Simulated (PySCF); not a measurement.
Gas-phase reaction: SnO + 3 O + 2 HCl = Sn(OH)₂ + 2 ClO

Energies from PySCF (xtb for GFN2), thermal terms from the rigid-rotor harmonic-oscillator model, ideal gas at 1 bar. † marks an energy on the PBE0/def2-TZVP geometry and frequencies; other levels use their own. Open shells (unrestricted): O (multiplicity 3, electronic degeneracy 9), ClO (multiplicity 2, electronic degeneracy 4); the rest are closed-shell singlets. GFN2 has no spin-polarisation term. Spin-orbit splitting is ignored; it lowers the true energy and changes the entropy of O, ClO. B3LYP is the form with VWN-RPA correlation. Sn: scalar-relativistic def2 core potential, no spin-orbit coupling. Sn(OH)₂: computed as isolated molecules; such fragments, hydroxides, amides, oligomers or adducts are transient or little studied in the gas. The harmonic model lacks anharmonicity and excited electronic states, which grow with temperature; levels with a mode under 35 cm⁻¹ are left out. Internal rotation in Sn(OH)₂ is treated as a harmonic vibration of one conformer, which makes the entropy rough.

ΔH° and ΔS° at 298 K: B3LYP/def2-TZVP† -777 kJ, -342 J/K; BLYP/def2-TZVP† -836 kJ, -342 J/K; GFN2-xTB -1765 kJ, -332 J/K; PBE/def2-SVP -855 kJ, -341 J/K.

Task: With the heat capacities included, give log10 K (1 bar) at 1000, 1400, 1600, 1800, 2000 K from B3LYP/def2-TZVP†, BLYP/def2-TZVP†, GFN2-xTB, PBE/def2-SVP.

Result: 
| T (K) | B3LYP/def2-TZVP† | BLYP/def2-TZVP† | GFN2-xTB | PBE/def2-SVP |
|---|---|---|---|---|
| 1000 | 22.5 | 25.6 | 74.7 | 26.7 |
| 1400 | 10.9 | 13.1 | 48.4 | 13.9 |
| 1600 | 7.3 | 9.2 | 40.1 | 9.9 |
| 1800 | 4.4 | 6.1 | 33.7 | 6.8 |
| 2000 | 2.2 | 3.7 | 28.6 | 4.3 |
